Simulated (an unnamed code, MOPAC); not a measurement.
System: AlF, net charge 0, singlet state. SMILES: [F][Al]

Atoms: Al1, F2. Bonds: Al1-F2.

Bond lengths (Å) and angles (degrees) optimised at MNDO with MOPAC; HF/STO-3G with the unnamed code; HF/6-31G* with the unnamed code; PBE/6-31G* with the unnamed code, each started from the B3LYP-D3(BJ)/def2-TZVP structure (unnamed code) of the last column. A row stands for all coordinates that are equal there. 6-31G* holds six Cartesian d functions.

```csv
coordinate,MNDO,HF/STO-3G,HF/6-31G*,PBE/6-31G*,B3LYP-D3(BJ)/def2-TZVP
Al1-F2,1.560,1.615,1.649,1.681,1.672
```

Mean signed difference of all 1 bond lengths from B3LYP-D3(BJ)/def2-TZVP: MNDO -0.111 Å, HF/STO-3G -0.057 Å, HF/6-31G* -0.023 Å, PBE/6-31G* 0.009 Å.
